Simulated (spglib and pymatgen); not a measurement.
NaDy(WO₄)₂: one structure

Space group I-4 (No. 82); a = b = 5.2729 Å, c = 11.3903 Å, α = β = γ = 90.00°

| atom | site | symmetry | x | y | z |
|---|---|---|---|---|---|
| Na | 2c | -4.. | 0.0000 | 0.5000 | 0.2500 |
| Dy | 2b | -4.. | 0.0000 | 0.0000 | 0.5000 |
| W | 2d | -4.. | 0.5000 | 0.0000 | 0.2500 |
| W | 2a | -4.. | 0.0000 | 0.0000 | 0.0000 |
| O | 8g | 1 | 0.2543 | 0.1475 | 0.3403 |
| O | 8g | 1 | 0.1638 | 0.2473 | 0.0829 |

Task: With the formal charges Na +1, Dy +3, W +6, O -2, give the electrostatic site potentials and the Ewald energy per formula unit.

Result: Ewald energy -609.64 eV per NaDy(WO4)2 (-58821 kJ/mol). Potentials: Na (2c) -18.03 V, Dy (2b) -32.47 V, W (2d) -58.40 V, W (2a) -58.01 V, O (8g at 0.254, 0.148, 0.340) 25.27 V, O (8g at 0.164, 0.247, 0.083) 25.41 V (zero of potential: the cell average). This is the point-charge term alone, without repulsion, polarisation or covalency.

Coordinates from mp-1221069 of the Materials Project (computed, not measured). Worked out with spglib and pymatgen to 0.01 Å.
